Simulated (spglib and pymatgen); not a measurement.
Total pair distribution g(r) of the ideal crystal, all pairs weighted alike, broadened by a Gaussian of σ = 0.08 Å:

```
r (Å)  g(r)
-----  ----
2.7    0.00
2.8    0.04
2.9    0.68
3.0    2.60
3.1    2.58
3.2    1.50
3.3    3.42
3.4    3.34
3.5    1.68
3.6    1.27
3.7    1.76
3.8    1.93
3.9    0.66
4.0    0.80
4.1    0.75
4.2    0.15
4.3    0.03
4.4    0.26
4.5    0.73
4.6    0.44
4.7    0.32
4.8    1.14
4.9    1.33
5.0    0.77
5.1    1.26
5.2    1.26
5.3    0.50
5.4    0.07
5.5    0.05
5.6    0.52
5.7    1.64
5.8    2.23
5.9    1.84
6.0    0.83
```

Task: To which candidate does the pair distribution belong?
A. La(Tl3Te2)3, I4/m (No. 87), a = b = 9.0385 Å, c = 13.4733 Å, α = β = γ = 90.00°
B. LaTlPd, P-62m (No. 189), a = b = 8.0062 Å, c = 3.9914 Å, α = β = 90.00°, γ = 120.00°
C. LaMgTl, P-62m (No. 189), a = b = 7.8354 Å, c = 4.8355 Å, α = β = 90.00°, γ = 120.00°
D. ErMgTl, P-62m (No. 189), a = b = 7.4499 Å, c = 4.6045 Å, α = β = 90.00°, γ = 120.00°

Result: C, LaMgTl, P-62m (No. 189), a = b = 7.8354 Å, c = 4.8355 Å, α = β = 90.00°, γ = 120.00°

Other candidates: La(Tl3Te2)3, DFT-relaxed, Materials Project mp-1223306; ErMgTl, DFT-relaxed, Materials Project mp-1205770; LaTlPd, DFT-relaxed, Materials Project mp-30754.

Coordinates from mp-11985 of the Materials Project (computed, not measured). By spglib and pymatgen, symprec 0.01 Å.
